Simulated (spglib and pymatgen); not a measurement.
K₂GaP₂: a form to analyse

```cif
data_Ga8K16P16
_chemical_formula_sum 'K16 Ga8 P16'
_space_group_name_H-M_alt 'P21/c'
_space_group_IT_number 14
_space_group_name_Hall '-P 2ybc'
_cell_length_a 8.67574
_cell_length_b 13.98103
_cell_length_c 10.94037
_cell_angle_alpha 90.000
_cell_angle_beta 118.507
_cell_angle_gamma 90.000
loop_
_atom_site_label
_atom_site_type_symbol
_atom_site_symmetry_multiplicity
_atom_site_Wyckoff_symbol
_atom_site_fract_x
_atom_site_fract_y
_atom_site_fract_z
_atom_site_occupancy
K1 K 4 e 0.48830 0.38310 0.43280 1
K2 K 4 e 0.21370 0.38680 0.02680 1
K3 K 4 e 0.01260 0.12820 0.03810 1
K4 K 4 e 0.57600 0.13290 0.39970 1
Ga1 Ga 4 e 0.00650 0.44160 0.24220 1
Ga2 Ga 4 e 0.14450 0.71660 0.25340 1
P1 P 4 e 0.73420 0.46340 0.22150 1
P2 P 4 e 0.63500 0.31760 0.21880 1
P3 P 4 e 0.10830 0.28650 0.27460 1
P4 P 4 e 0.20580 0.55550 0.25610 1
```

### Question
List the strongest reflections for Cu Kα radiation (λ = 1.54184 Å).

### Answer
Simulated powder pattern, Cu Kα, λ = 1.54184 Å (kinematic, ideal powder, no thermal factors, no anomalous dispersion; the 30 strongest lines at most, above 1 %, up to 2θ = 90°):

```json
[
 {"2θ (°)": "11.61", "d (Å)": "7.624", "I/Imax (%)": "100", "hkl": "(100)"},
 {"2θ (°)": "13.23", "d (Å)": "6.693", "I/Imax (%)": "54", "hkl": "(110)"},
 {"2θ (°)": "15.67", "d (Å)": "5.654", "I/Imax (%)": "18", "hkl": "(021)"},
 {"2θ (°)": "16.45", "d (Å)": "5.389", "I/Imax (%)": "70", "hkl": "(-1 0 2)"},
 {"2θ (°)": "18.46", "d (Å)": "4.807", "I/Imax (%)": "85", "hkl": "(002)"},
 {"2θ (°)": "22.69", "d (Å)": "3.919", "I/Imax (%)": "23", "hkl": "(-2 1 2)"},
 {"2θ (°)": "26.21", "d (Å)": "3.400", "I/Imax (%)": "22", "hkl": "(102)"},
 {"2θ (°)": "26.30", "d (Å)": "3.389", "I/Imax (%)": "19", "hkl": "(131)"},
 {"2θ (°)": "26.99", "d (Å)": "3.303", "I/Imax (%)": "65", "hkl": "(112)"},
 {"2θ (°)": "27.22", "d (Å)": "3.276", "I/Imax (%)": "52", "hkl": "(-2 1 3)"},
 {"2θ (°)": "27.63", "d (Å)": "3.228", "I/Imax (%)": "28", "hkl": "(-1 2 3)"},
 {"2θ (°)": "29.74", "d (Å)": "3.004", "I/Imax (%)": "31", "hkl": "(211)"},
 {"2θ (°)": "30.48", "d (Å)": "2.932", "I/Imax (%)": "21", "hkl": "(-1 4 2)"},
 {"2θ (°)": "31.36", "d (Å)": "2.852", "I/Imax (%)": "22", "hkl": "(141)"},
 {"2θ (°)": "31.65", "d (Å)": "2.827", "I/Imax (%)": "87", "hkl": "(042)+(-3 1 2)"},
 {"2θ (°)": "32.60", "d (Å)": "2.746", "I/Imax (%)": "20", "hkl": "(132)"},
 {"2θ (°)": "32.80", "d (Å)": "2.731", "I/Imax (%)": "39", "hkl": "(-2 3 3)"},
 {"2θ (°)": "33.31", "d (Å)": "2.690", "I/Imax (%)": "66", "hkl": "(-1 0 4)"},
 {"2θ (°)": "33.94", "d (Å)": "2.641", "I/Imax (%)": "24", "hkl": "(-1 1 4)"},
 {"2θ (°)": "34.39", "d (Å)": "2.608", "I/Imax (%)": "40", "hkl": "(-3 2 1)"},
 {"2θ (°)": "34.95", "d (Å)": "2.567", "I/Imax (%)": "18", "hkl": "(231)"},
 {"2θ (°)": "35.39", "d (Å)": "2.536", "I/Imax (%)": "33", "hkl": "(-3 2 3)"},
 {"2θ (°)": "37.42", "d (Å)": "2.403", "I/Imax (%)": "40", "hkl": "(004)"},
 {"2θ (°)": "38.35", "d (Å)": "2.347", "I/Imax (%)": "42", "hkl": "(-2 5 1)"},
 {"2θ (°)": "43.87", "d (Å)": "2.064", "I/Imax (%)": "23", "hkl": "(-4 2 2)"},
 {"2θ (°)": "46.34", "d (Å)": "1.959", "I/Imax (%)": "18", "hkl": "(-4 2 4)"},
 {"2θ (°)": "49.57", "d (Å)": "1.839", "I/Imax (%)": "20", "hkl": "(420)"},
 {"2θ (°)": "55.99", "d (Å)": "1.642", "I/Imax (%)": "21", "hkl": "(082)+(-3 7 2)"},
 {"2θ (°)": "57.47", "d (Å)": "1.604", "I/Imax (%)": "20", "hkl": "(361)+(-1 7 4)"},
 {"2θ (°)": "59.49", "d (Å)": "1.554", "I/Imax (%)": "17", "hkl": "(-3 6 5)"}
]
```

Coordinates from mp-15417 of the Materials Project (computed, not measured). (spglib and pymatgen; tolerance 0.01 Å.)
